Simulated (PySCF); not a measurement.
Be(GeH3)2 (BeGe2H6), SMILES [Be]([GeH3])[GeH3].

The structure is a stationary point at PBE-D3(BJ)/def2-SVP. The structure was generated by enumeration; whether it is a known compound was not checked.

Two levels are set side by side: TDDFT-PBE/def2-SVPD (PySCF) and TDDFT-B3LYP/def2-SVPD (PySCF). Vertical, same geometry. The lowest singlet is HOMO→LUMO 99 % with PBE and HOMO→LUMO 99 % with the other functional; states are paired by order. Differences are taken from unrounded values.

| quantity | TDDFT-PBE |
|---|---|
| lowest singlet excitation (eV) | 4.03 |
| lowest triplet excitation (TDA) (eV) | 3.47 |
| first bright state (f over 0.05) (eV) | 5.74 |
| its oscillator strength | 0.07 |

These are the TDDFT-PBE values. What does TDDFT-B3LYP give? (Estimate from the structure and the level; the computed values follow.)


```json
[
 {"quantity": "lowest singlet excitation (eV)", "TDDFT-B3LYP": "4.22", "TDDFT-PBE minus TDDFT-B3LYP": "-0.19"},
 {"quantity": "lowest triplet excitation (TDA) (eV)", "TDDFT-B3LYP": "3.69", "TDDFT-PBE minus TDDFT-B3LYP": "-0.22"},
 {"quantity": "first bright state (f over 0.05) (eV)", "TDDFT-B3LYP": "6.07", "TDDFT-PBE minus TDDFT-B3LYP": "-0.33"},
 {"quantity": "its oscillator strength", "TDDFT-B3LYP": "0.06", "TDDFT-PBE minus TDDFT-B3LYP": "0.02"}
]
```

Functionals without exact exchange tend to place singlet excitations lower, as here. Differences between two approximate levels are no errors against the true value.

Rough cost on one machine, each run with all the roots and properties that it gave: TDDFT-B3LYP against TDDFT-PBE about 2 times.
